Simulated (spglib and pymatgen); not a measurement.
Space group I4/mmm (No. 139); a = b = 5.1586 Å, c = 10.3382 Å, α = β = γ = 90.00°

```
atom  site  symmetry       x       y       z
----  ----  --------  ------  ------  ------
Pm      4d      -4m2  0.0000  0.5000  0.2500
Pm      2b     4/mmm  0.0000  0.0000  0.5000
Sm      2a     4/mmm  0.0000  0.0000  0.0000
```

Expand the sites to the full conventional cell.

8 atoms, in fractional coordinates:

| atom | x | y | z |
|---|---|---|---|
| Pm | 0.0000 | 0.5000 | 0.2500 |
| Pm | 0.0000 | 0.5000 | 0.7500 |
| Pm | 0.5000 | 0.0000 | 0.2500 |
| Pm | 0.5000 | 0.0000 | 0.7500 |
| Pm | 0.0000 | 0.0000 | 0.5000 |
| Pm | 0.5000 | 0.5000 | 0.0000 |
| Sm | 0.0000 | 0.0000 | 0.0000 |
| Sm | 0.5000 | 0.5000 | 0.5000 |

The structure is the DFT-relaxed one (GGA, GGA+U or r2SCAN) of Materials Project entry mp-1186540. (spglib and pymatgen; tolerance 0.01 Å.)
